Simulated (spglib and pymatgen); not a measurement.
An unreduced description of a crystal follows.

```cif
data_In4Mg2S8
_chemical_formula_sum 'In4 Mg2 S8'
_space_group_name_H-M_alt 'P 1'
_space_group_IT_number 1
_cell_length_a 7.64047
_cell_length_b 7.64047
_cell_length_c 7.64047
_cell_angle_alpha 60.000
_cell_angle_beta 60.000
_cell_angle_gamma 60.000
loop_
_space_group_symop_operation_xyz
  'x, y, z'
loop_
_atom_site_label
_atom_site_type_symbol
_atom_site_fract_x
_atom_site_fract_y
_atom_site_fract_z
_atom_site_occupancy
In1 In 0.88250 0.35948 0.60669 1
In2 In 0.88250 0.85948 0.10669 1
In3 In 0.88250 0.85948 0.60669 1
In4 In 0.38250 0.85948 0.60669 1
Mg1 Mg 0.25750 0.23448 0.98169 1
Mg2 Mg 0.50750 0.48448 0.23169 1
S1 S 0.63962 0.61660 0.83533 1
S2 S 0.12538 0.63084 0.84957 1
S3 S 0.63962 0.08812 0.36381 1
S4 S 0.65386 0.10236 0.84957 1
S5 S 0.12538 0.10236 0.37805 1
S6 S 0.63962 0.61660 0.36381 1
S7 S 0.11114 0.61660 0.36381 1
S8 S 0.12538 0.10236 0.84957 1
```

Question: Determine the space group and list the independent atoms.

Answer: Cubic, point group m-3m, Pearson symbol cF56, spinel structure; the primitive cell holds 14 atoms. Sites, in one of the equivalent choices of origin:

Space group Fd-3m, origin choice 1 (No. 227); a = b = c = 10.8052 Å, α = β = γ = 90.00°

```tsv
atom	site	symmetry	x	y	z
Mg	8a	-43m	0.0000	0.0000	0.0000
In	16d	.-3m	0.6250	0.6250	0.6250
S	32e	.3m	0.3821	0.3821	0.3821
```

The structure is the DFT-relaxed one (GGA, GGA+U or r2SCAN) of Materials Project entry mp-20493. Worked out with spglib and pymatgen to 0.01 Å.
